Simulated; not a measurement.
Species: C$_{2}$HO$_{2}$, charge 0, doublet. C2HO2 (SMILES O=[C]C=O, doublet).
B3LYP-D3(BJ)/def2-TZVP minimum from the program:
```xyz
5

C      0.4147     0.5016     0.0051
C      0.0786    -0.8456    -0.0088
O      0.6406     1.6312     0.0168
O     -1.1265    -1.1808    -0.0119
H      0.9280    -1.5394    -0.0163
```
Charge 0, spin multiplicity 2.

Total energies in cc-pVDZ, 21 correlated electrons, 4 frozen orbitals. Radicals and triplets start from unrestricted determinants; spin-orbit coupling is neglected. Cores are frozen in correlated methods. No relativity. The UHF reference of C2HO2 (O=[C]C=O, doublet) is spin-contaminated (<S^2> up to 0.10 over the pure value in the sets run).

| method | program | energy (Eh) | minus CCSDT(Q) (mEh) |
|---|---|---|---|
| HF | unnamed code | -225.99317 | 630.80 |
| MP2 | unnamed code | -226.57379 | 50.18 |
| CCSD | unnamed code | -226.59787 | 26.10 |
| CCSD(T) | unnamed code | -226.62002 | 3.95 |
| CCSDT(Q) | unnamed code | -226.62397 | 0.00 |
